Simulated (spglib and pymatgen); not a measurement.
Simulated powder pattern, Fe Kα, λ = 1.93735 Å (kinematic, ideal powder, no thermal factors, no anomalous dispersion; the 14 strongest lines at most, above 1 %, up to 2θ = 90°):

```
2θ (°)  I/Imax (%)
------  ----------
30.75          6.6
30.94           28
38.38          100
39.63          8.8
45.17           13
45.86           15
55.76          8.3
66.55           13
68.56           16
69.09           21
78.81           14
83.88          8.9
83.97           11
84.09           13
```

**Question.** Which structure gives this pattern?
A) NaNi2O3, P-3m1 (No. 164), a = b = 3.0088 Å, c = 7.7198 Å, α = β = 90.00°, γ = 120.00°
B) DyNbO4, P2/c (No. 13), a = 5.1242 Å, b = 5.4388 Å, c = 5.3291 Å, α = γ = 90.00°, β = 95.58°
C) Nb2NiO6, Pbcn (No. 60), a = 14.1072 Å, b = 5.7149 Å, c = 5.0449 Å, α = β = γ = 90.00°
D) NbVO4, Cmmm (No. 65), a = 6.5718 Å, b = 6.6875 Å, c = 3.0609 Å, α = β = γ = 90.00°

**Answer.** C, Nb2NiO6, Pbcn (No. 60), a = 14.1072 Å, b = 5.7149 Å, c = 5.0449 Å, α = β = γ = 90.00°

Other candidates: DyNbO4, DFT-relaxed, Materials Project mp-1178380; NbVO4, DFT-relaxed, Materials Project mp-1101448; NaNi2O3, DFT-relaxed, Materials Project mp-759286.

Structure: Materials Project mp-22198, relaxed with DFT. Worked out with spglib and pymatgen to 0.01 Å.
